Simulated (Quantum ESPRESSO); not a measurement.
Records of electronic-structure calculations.

### Ni2H: non-collinear starts

Symmetry: P-3m1, No. 164, trigonal system. The conventional cell has a = 2.643 Å, b = 2.643 Å, c = 4.308 Å, α = 90.00°, β = 90.00°, γ = 120.00°. Nearest to Ni lie 3 H at 1.83 Å. Nearest to H lie 6 Ni at 1.83 Å. Farther neighbours are not listed.

```
CELL_PARAMETERS angstrom
2.64300 0.00000 0.00000
-1.32150 2.28891 0.00000
0.00000 0.00000 4.30800
ATOMIC_POSITIONS crystal
Ni 0.33333 0.66667 0.23300
Ni 0.66667 0.33333 0.76700
H 0.00000 0.00000 0.00000
```

* method: PBE; plane waves with PseudoDojo 0.4 FR PBE standard potentials, spin-orbit coupling (and 1 further level or step)
* program: Quantum ESPRESSO 7.5
* settings of one run: PseudoDojo 0.4 FR PBE standard, potential files H: H.upf, Ni: Ni.upf, cutoff 1129.27 eV, 7×7×4 k-mesh, 52 bands, fermi-dirac occupations, smearing width 0.1 eV, SCF threshold 3.00e-8, starting moments 1 1 0 μB
* cost: 5 runs, 13 min in all on 4 MPI ranks of Arm Neoverse V1, shared host (the runs of this entry)
* notes: Known weakness: gga takes another form for collinear and canted starts. The cell holds only so many moments, so longer spirals cannot form in it.
* lowest start: collinear parallel
* its final state: ferromagnetic
* its moments: 0.378 μB
* its net moment: 0.739 μB a cell

No finished start ends non-collinear. The mesh is coarse, so differences of some ten meV can be noise where moments are itinerant.

[Logs and program files are shortened in this print: banners, set-up blocks, solver, clock and traceback lines can be left out without a mark of their own.]

[Logs are printed without paths, hosts, clocks, repeated set-up lines and the standing remarks that a program may print on its own settings, such as how far it seeks lower states.]

[Hosts, paths, dates, database ids (printed as entryN), source tags and the programs' standing remarks are cut or masked in the printed files.]

[Where a cell is said to come from a database of computed structures, the database is the Materials Project.]
